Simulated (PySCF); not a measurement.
Gas-phase reaction: HSiNH2 + 2 CH3 ⇌ H3SiN(CH3)2

Energies from PySCF (xtb for GFN2), thermal terms from the rigid-rotor harmonic-oscillator model, ideal gas at 1 bar. † marks an energy on the PBE0/def2-TZVP geometry and frequencies; other levels use their own. CCSD(T) freezes the core. Open shells (unrestricted): CH3 (multiplicity 2); the rest are closed-shell singlets. GFN2 has no spin-polarisation term. HSiNH2: computed as isolated molecules; such fragments, hydroxides, amides, oligomers or adducts are transient or little studied in the gas. CCSD(T) isn't extrapolated to the basis-set limit.

PBE0/def2-SVP† gives ΔH°(298 K) = -447 kJ.

Task: What do CCSD(T)/def2-SVP†, PBE/def2-TZVP†, GFN2-xTB give?

Result: CCSD(T)/def2-SVP†: -426 kJ; PBE/def2-TZVP†: -417 kJ; GFN2-xTB: -721 kJ. For scale, ΔH°(298 K) is -447 kJ at this level, -430 kJ at ωB97M-V/def2-TZVP†, and runs from -721 to -293 kJ over the 19 levels computed.
